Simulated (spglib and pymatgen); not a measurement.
```cif
data_Al3GaLa2Pd4
_chemical_formula_sum 'La2 Al3 Ga1 Pd4'
_space_group_name_H-M_alt 'P-4m2'
_space_group_IT_number 115
_space_group_name_Hall 'P -4 -2'
_cell_length_a 4.42576
_cell_length_b 4.42576
_cell_length_c 10.20785
_cell_angle_alpha 90.000
_cell_angle_beta 90.000
_cell_angle_gamma 90.000
loop_
_atom_site_label
_atom_site_type_symbol
_atom_site_symmetry_multiplicity
_atom_site_Wyckoff_symbol
_atom_site_fract_x
_atom_site_fract_y
_atom_site_fract_z
_atom_site_occupancy
La1 La 2 g 0.50000 0.00000 0.25222 1
Al1 Al 1 d 0.00000 0.00000 0.50000 1
Al2 Al 2 g 0.00000 0.50000 0.12127 1
Ga1 Ga 1 c 0.50000 0.50000 0.50000 1
Pd1 Pd 1 b 0.50000 0.50000 0.00000 1
Pd2 Pd 1 a 0.00000 0.00000 0.00000 1
Pd3 Pd 2 g 0.00000 0.50000 0.36789 1
```

**Question.** Do the factor-group analysis of the Γ-point phonons.

**Answer.** Point group -42m, 10 atoms in the primitive cell, 30 modes. Γ = 3A1 + 7B2 + 10E. Acoustic: B2 + E. IR active: 6B2 + 9E. Raman active: 3A1 + 6B2 + 9E. Silent: none. (Labels as in phonopy's character tables, standard setting.)

The structure is the DFT-relaxed one (GGA, GGA+U or r2SCAN) of Materials Project entry mp-1223371. By spglib and pymatgen, symprec 0.01 Å.
